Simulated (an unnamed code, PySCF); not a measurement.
Constitutional and geometric isomers with formula C2H5NO. Gas-phase values, no solvent. One relaxed conformer stands for each flexible species; it need not be the lowest. Strings in code marks are SMILES.

Quantity: electronic energy of isomers of C2H5NO relative to `CC(N)=O`, in kcal/mol.

Level 1: frozen-core CCSD(T)/cc-pVTZ // B3LYP-D3(BJ)/def2-TZVP (unnamed code)
Level 2: B3LYP/3-21G // B3LYP-D3(BJ)/def2-TZVP (PySCF)
Level 3: B3LYP/6-31G* // B3LYP-D3(BJ)/def2-TZVP (PySCF)
Level 4: HF/3-21G // B3LYP-D3(BJ)/def2-TZVP (PySCF)

```
species                                                   level 1  level 2  level 3  level 4
--------------------------------------------------------  -------  -------  -------  -------
`C=NCO` (C–N–C–O torsion -130°, N–C–O–H torsion -47°)        35.7     45.7     38.2     43.5
`CNC=O` (C–N–C–O torsion 0°)                                 10.3     8.24     7.29     10.4
`[H]/N=C\OC` (C–O–C–N torsion 0°)                            28.2     31.1     26.9     32.7
`[H]/N=C(\C)O` (N–C–O–H torsion 0°)                          9.96     19.6     13.8     19.0
`[H]/N=C\CO` (N–C–C–O torsion -4°, C–C–O–H torsion -74°)     30.6     42.2     35.4     40.3
`C=C(N)O`                                                    24.7     32.5     31.0     29.3
`C1NCO1`                                                     50.7     60.1     50.1     57.9
```
